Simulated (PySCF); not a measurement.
H5NbO5, SMILES [OH][Nb]([OH])([OH])([OH])[OH], multiplicity 1. Atoms are numbered in the order given.

```xyz
11

Nb     0.0463    -0.0279     0.0000
O     -0.3700     1.8570     0.0000
H     -1.2539     2.2450     0.0000
O      0.1086    -1.9182     0.0000
H     -0.1591    -2.8407     0.0000
O      1.0489     0.1523     1.6172
H      1.1554     1.0198     2.0306
O     -1.9011    -0.1510     0.0000
H     -2.2782    -1.0401     0.0000
O      1.0489     0.1523    -1.6172
H      1.1554     1.0198    -2.0306
```

Geometry: B3LYP-D3(BJ)/def2-SVP. The spin state was assumed, not searched. The def2 effective core potentials stand for the cores of Nb; spin–orbit coupling is left out. Other conformers were not sampled.

Method: TDA-PBE/def2-SVPD (PySCF).

Vertical excitations. Isolated molecule, no solvent. State labels are in the subgroup Cs.

| state | symmetry | energy (eV) | λ (nm) | f | main pairs |
|---|---|---|---|---|---|
| S1 | A" | 4.50 | 275 | 0.001 | HOMO→LUMO 99 % |
| S2 | A' | 4.83 | 257 | 0.004 | HOMO→LUMO+1 69 %, HOMO−1→LUMO 13 %, HOMO−3→LUMO 12 % |
| S3 | A" | 4.85 | 256 | 0.000 | HOMO−2→LUMO 100 % |
| S4 | A' | 4.97 | 249 | 0.006 | HOMO−1→LUMO 67 %, HOMO−3→LUMO 25 % |
| S5 | A" | 4.98 | 249 | 0.000 | HOMO−1→LUMO+1 98 % |
| S6 | A' | 5.07 | 245 | 0.003 | HOMO−2→LUMO+1 90 % |
| S7 | A" | 5.24 | 237 | 0.000 | HOMO−3→LUMO+1 92 % |
| S8 | A" | 5.37 | 231 | 0.003 | HOMO−4→LUMO 90 % |
| S9 | A' | 5.39 | 230 | 0.015 | HOMO−3→LUMO 40 %, HOMO−6→LUMO+1 15 %, HOMO→LUMO+1 14 %, HOMO−5→LUMO 11 % |
| S10 | A" | 5.64 | 220 | 0.000 | HOMO−6→LUMO 97 % |
| T1 | A" | 4.40 | 282 | 0 | HOMO→LUMO 99 % |
| T2 | A' | 4.47 | 278 | 0 | HOMO→LUMO+1 88 % |
| T3 | A' | 4.56 | 272 | 0 | HOMO−1→LUMO 89 % |
| T4 | A" | 4.79 | 259 | 0 | HOMO−2→LUMO 93 % |
Triplets are in the Tamm–Dancoff approximation.
